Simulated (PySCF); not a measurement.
Gas-phase reaction: GeCl4 + 2 GeI2 → GeI4 + 2 GeCl2

Method: PySCF energies (xtb for GFN2) plus ideal-gas RRHO corrections (1 bar). † marks an energy on the PBE0/def2-TZVP geometry and frequencies; other levels use their own. MP2 freezes the core. All species are closed-shell singlets. I: scalar-relativistic def2 core potential, no spin-orbit coupling. Ge: all electrons, no relativistic terms. MP2 isn't extrapolated to the basis-set limit; its ΔH°(298 K) is 12.7 kJ in def2-SVP and -15.4 kJ in def2-TZVPP. The harmonic model lacks anharmonicity and excited electronic states, which grow with temperature; levels with a mode under 35 cm⁻¹ are left out. Soft modes under 120 cm⁻¹ make the harmonic entropy rough for GeI2, GeI4.

```
level               ΔE electronic, kJ  ΔH°(298 K), kJ  ΔS°(298 K), J/K  ΔG°(800 K), kJ
------------------  -----------------  --------------  ---------------  --------------
BLYP/def2-TZVP†                    -4              -5                3              -8
GFN2-xTB                          -21             -21               -1             -21
HF/def2-TZVP†                       7               6                3               3
MP2/def2-SVP†                      14              13                3              10
MP2/def2-TZVPP†                   -15             -15                3             -18
PBE/def2-TZVP†                     -2              -3                3              -6
PBE0/def2-SVP†                      7               6                3               3
ωB97M-V/def2-TZVP†                -17             -18                3             -21
ωB97X-V/def2-TZVP†                -17             -18                3             -20
```
ΔH° is lowest at GFN2-xTB and highest at MP2/def2-SVP†. No reference value is set beside these.
